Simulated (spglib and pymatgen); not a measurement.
Space group Cmm2 (No. 35); a = 11.1023 Å, b = 11.2184 Å, c = 5.2143 Å, α = 90.00°, β = 90.00°, γ = 90.00°

```tsv
atom	site	symmetry	x	y	z
Sr	4e	m..	0.0000	0.1620	0.5098
Sm	4d	.m.	0.3385	0.0000	0.4855
Al	4c	..2	0.2500	0.2500	0.0039
Al	4e	m..	0.0000	0.3601	0.9591
Al	4d	.m.	0.1466	0.0000	0.0393
O	4e	m..	0.0000	0.3723	0.2952
O	4d	.m.	0.1559	0.0000	0.7055
O	8f	1	0.1263	0.2927	0.8114
O	8f	1	0.2176	0.1230	0.1991
O	2a	mm2	0.0000	0.0000	0.1610
O	2b	mm2	0.0000	0.5000	0.7999
```

Treat the ions as point charges Sr +2, Sm +3, Al +3, O -2: what are the Madelung potentials and the lattice sum per formula unit?

Ewald energy -397.55 eV per SrSmAl3O7 (-38357 kJ/mol). Potentials: Sr (4e) -20.24 V, Sm (4d) -28.56 V, Al (4c) -36.42 V, Al (4e) -35.79 V, Al (4d) -36.21 V, O (4e) 23.01 V, O (4d) 22.39 V, O (8f at 0.126, 0.293, 0.811) 24.90 V, O (8f at 0.218, 0.123, 0.199) 25.12 V, O (2a) 25.63 V, O (2b) 27.12 V (zero of potential: the cell average). This is the point-charge term alone, without repulsion, polarisation or covalency.

Coordinates from mp-1218016 of the Materials Project (computed, not measured). (spglib and pymatgen; tolerance 0.01 Å.)
